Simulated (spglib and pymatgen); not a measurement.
```cif
data_Cd3Mn21O36
_chemical_formula_sum 'Mn21 Cd3 O36'
_space_group_name_H-M_alt 'R-3 :H'
_space_group_IT_number 148
_space_group_name_Hall '-R 3'
_cell_length_a 10.66953
_cell_length_b 10.66953
_cell_length_c 6.46352
_cell_angle_alpha 90.000
_cell_angle_beta 90.000
_cell_angle_gamma 120.000
loop_
_atom_site_label
_atom_site_type_symbol
_atom_site_symmetry_multiplicity
_atom_site_Wyckoff_symbol
_atom_site_fract_x
_atom_site_fract_y
_atom_site_fract_z
_atom_site_occupancy
Mn1 Mn 9 e 0.00000 0.50000 0.00000 1
Mn2 Mn 9 d 0.50000 0.50000 0.50000 1
Mn3 Mn 3 b 0.00000 0.00000 0.50000 1
Cd1 Cd 3 a 0.00000 0.00000 0.00000 1
O1 O 18 f 0.05037 0.27673 0.08157 1
O2 O 18 f 0.15320 0.14411 0.32153 1
```

Which lines does a powder of this crystal give with Cu Kα radiation (λ = 1.54184 Å)?

Simulated powder pattern, Cu Kα, λ = 1.54184 Å (kinematic, ideal powder, no thermal factors, no anomalous dispersion; the 30 strongest lines at most, above 1 %, up to 2θ = 90°):

```json
[
 {"2θ (°)": "16.62", "I/Imax (%)": "7.4", "hkl": "(1 1 -2 0)"},
 {"2θ (°)": "16.74", "I/Imax (%)": "5.8", "hkl": "(1 0 -1 1)"},
 {"2θ (°)": "23.67", "I/Imax (%)": "1.3", "hkl": "(0 2 -2 1)"},
 {"2θ (°)": "28.99", "I/Imax (%)": "1.7", "hkl": "(3 0 -3 0)"},
 {"2θ (°)": "29.06", "I/Imax (%)": "2.1", "hkl": "(3 -1 -2 1)+(2 1 -3 1)"},
 {"2θ (°)": "33.60", "I/Imax (%)": "100", "hkl": "(2 2 -4 0)"},
 {"2θ (°)": "33.85", "I/Imax (%)": "92", "hkl": "(2 0 -2 2)"},
 {"2θ (°)": "37.76", "I/Imax (%)": "12", "hkl": "(1 3 -4 1)+(4 -3 -1 1)"},
 {"2θ (°)": "37.93", "I/Imax (%)": "8.0", "hkl": "(3 -2 -1 2)+(1 2 -3 2)"},
 {"2θ (°)": "41.51", "I/Imax (%)": "4.9", "hkl": "(4 0 -4 1)"},
 {"2θ (°)": "41.93", "I/Imax (%)": "2.1", "hkl": "(0003)"},
 {"2θ (°)": "44.96", "I/Imax (%)": "2.9", "hkl": "(1 4 -5 0)+(4 1 -5 0)"},
 {"2θ (°)": "45.01", "I/Imax (%)": "4.4", "hkl": "(3 2 -5 1)+(5 -2 -3 1)"},
 {"2θ (°)": "45.15", "I/Imax (%)": "5.4", "hkl": "(4 -1 -3 2)+(3 1 -4 2)"},
 {"2θ (°)": "45.40", "I/Imax (%)": "4.4", "hkl": "(2 -1 -1 3)+(1 1 -2 3)"},
 {"2θ (°)": "48.44", "I/Imax (%)": "50", "hkl": "(0 4 -4 2)"},
 {"2θ (°)": "60.08", "I/Imax (%)": "23", "hkl": "(6 0 -6 0)"},
 {"2θ (°)": "60.24", "I/Imax (%)": "47", "hkl": "(6 -2 -4 2)+(4 2 -6 2)"},
 {"2θ (°)": "60.72", "I/Imax (%)": "23", "hkl": "(0 2 -2 4)"},
 {"2θ (°)": "62.80", "I/Imax (%)": "1.2", "hkl": "(5 2 -7 0)+(2 5 -7 0)"},
 {"2θ (°)": "63.16", "I/Imax (%)": "1.0", "hkl": "(4 1 -5 3)+(5 -1 -4 3)"},
 {"2θ (°)": "70.62", "I/Imax (%)": "11", "hkl": "(4 4 -8 0)"},
 {"2θ (°)": "71.21", "I/Imax (%)": "12", "hkl": "(4 0 -4 4)"},
 {"2θ (°)": "73.18", "I/Imax (%)": "1.4", "hkl": "(8 -5 -3 1)+(7 0 -7 1)"},
 {"2θ (°)": "73.72", "I/Imax (%)": "1.7", "hkl": "(3 2 -5 4)"},
 {"2θ (°)": "75.95", "I/Imax (%)": "1.5", "hkl": "(0 6 -6 3)+(6 0 -6 3)"},
 {"2θ (°)": "78.09", "I/Imax (%)": "1.3", "hkl": "(1 7 -8 0)+(7 1 -8 0)"},
 {"2θ (°)": "78.41", "I/Imax (%)": "1.1", "hkl": "(7 -2 -5 3)+(7 -5 -2 3)"},
 {"2θ (°)": "80.66", "I/Imax (%)": "16", "hkl": "(2 6 -8 2)+(8 -6 -2 2)"},
 {"2θ (°)": "81.09", "I/Imax (%)": "14", "hkl": "(2 4 -6 4)+(6 -4 -2 4)"}
]
```

Structure: Materials Project mp-1105404, relaxed with DFT. Analysis: spglib and pymatgen, 0.01 Å.
